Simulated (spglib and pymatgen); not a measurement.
**SnWO$_{4}$: a form to analyse**

Space group Pnna (No. 52); a = 5.632 Å, b = 12.076 Å, c = 5.051 Å, α = 90.00°, β = 90.00°, γ = 90.00°

```tsv
atom	site	symmetry	x	y	z
Sn	4c	..2	0.2500	0.0000	0.2837
W	4d	2..	0.8687	0.2500	0.2500
O	8e	1	0.4038	0.1038	0.6020
O	8e	1	0.1392	0.2046	0.0019
```

### Question
Which lines does a powder of this crystal give with neutron radiation (λ = 1.5401 Å)?

### Answer
Simulated powder pattern, neutron, λ = 1.5401 Å (kinematic, ideal powder, no thermal factors, coherent scattering alone; the 30 strongest lines at most, above 1 %, up to 2θ = 90°):

| 2θ (°) | d (Å) | I/Imax (%) | hkl |
|---|---|---|---|
| 14.65 | 6.038 | 22 | (020) |
| 19.02 | 4.660 | 28 | (011) |
| 24.77 | 3.590 | 53 | (111) |
| 27.92 | 3.192 | 65 | (121) |
| 38.60 | 2.330 | 23 | (022) |
| 38.99 | 2.307 | 39 | (230) |
| 39.52 | 2.278 | 100 | (221) |
| 41.39 | 2.179 | 82 | (051) |
| 41.91 | 2.153 | 32 | (122) |
| 43.92 | 2.059 | 24 | (240) |
| 48.98 | 1.858 | 63 | (212) |
| 51.44 | 1.775 | 47 | (161) |
| 51.90 | 1.760 | 37 | (301) |
| 53.75 | 1.703 | 64 | (232) |
| 55.01 | 1.667 | 20 | (152) |
| 59.22 | 1.558 | 26 | (123) |
| 61.90 | 1.497 | 29 | (133) |
| 62.00 | 1.495 | 28 | (312) |
| 63.13 | 1.471 | 45 | (270) |
| 68.33 | 1.371 | 31 | (420) |
| 72.42 | 1.303 | 27 | (243) |
| 72.93 | 1.296 | 24 | (082) |
| 73.53 | 1.287 | 47 | (281) |
| 79.23 | 1.208 | 23 | (0 10 0) |
| 81.26 | 1.183 | 57 | (451) |
| 81.99 | 1.174 | 30 | (263) |
| 82.75 | 1.165 | 38 | (044) |
| 83.40 | 1.158 | 45 | (343) |
| 84.35 | 1.147 | 20 | (214) |
| 84.46 | 1.146 | 23 | (381) |

The structure is the DFT-relaxed one (GGA, GGA+U or r2SCAN) of Materials Project entry mp-17700. Analysis: spglib and pymatgen, 0.01 Å.
